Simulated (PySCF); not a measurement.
Gas-phase reaction: GeCl2 + Cl2 + GeH4 → 2 GeH2Cl2

Energies from PySCF (xtb for GFN2), thermal terms from the rigid-rotor harmonic-oscillator model, ideal gas at 1 bar. † marks an energy on the PBE0/def2-TZVP geometry and frequencies; other levels use their own. All species are closed-shell singlets. B3LYP is the form with VWN-RPA correlation. Ge: all electrons, no relativistic terms.

```csv
level,"ΔH°(298 K), kJ"
B3LYP/def2-TZVP†,-309
BLYP/def2-TZVP†,(withheld)
GFN2-xTB,(withheld)
M06-2X/def2-TZVP†,(withheld)
PBE0/def2-SVP†,-365
LDA/def2-TZVP†,-343
```

**Question.** What belongs in the gaps?

**Answer.** 
- BLYP/def2-TZVP†, ΔH°(298 K), kJ: -273
- GFN2-xTB, ΔH°(298 K), kJ: -234
- M06-2X/def2-TZVP†, ΔH°(298 K), kJ: -376
